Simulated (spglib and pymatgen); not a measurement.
# LiYb2Cl5 structure problem

```
LiYb2Cl5
1.0
    7.58112    -3.24320     0.00000
    7.58112     3.24320     0.00000
   -0.67133     0.00000     7.04247
Li Yb Cl
2 4 10
Direct
  0.50000   0.00000   0.00000
  0.00000   0.50000   0.50000
  0.66915   0.12479   0.43077
  0.33085   0.87521   0.56923
  0.87521   0.33085   0.06923
  0.12479   0.66915   0.93077
  0.29183   0.52697   0.57653
  0.70817   0.47303   0.42347
  0.47303   0.70817   0.92347
  0.52697   0.29183   0.07653
  0.93567   0.06433   0.75000
  0.06433   0.93567   0.25000
  0.70809   0.85443   0.68232
  0.29191   0.14557   0.31768
  0.14557   0.29191   0.81768
  0.85443   0.70809   0.18232
```

Give the reciprocal lattice vectors (with 2π) and the volume of the Brillouin zone.

rows in 1/Å:
```
 0.4144  -0.9687   0.0395
 0.4144   0.9687   0.0395
 0.0000   0.0000   0.8922
```

Zone volume 0.7163 Å⁻³.

How many irreducible k-points remain of a Γ-centred 4×4×4 mesh, with time reversal?

24 of 64.

The structure is the DFT-relaxed one (GGA, GGA+U or r2SCAN) of Materials Project entry mp-23421. Worked out with spglib and pymatgen to 0.01 Å.
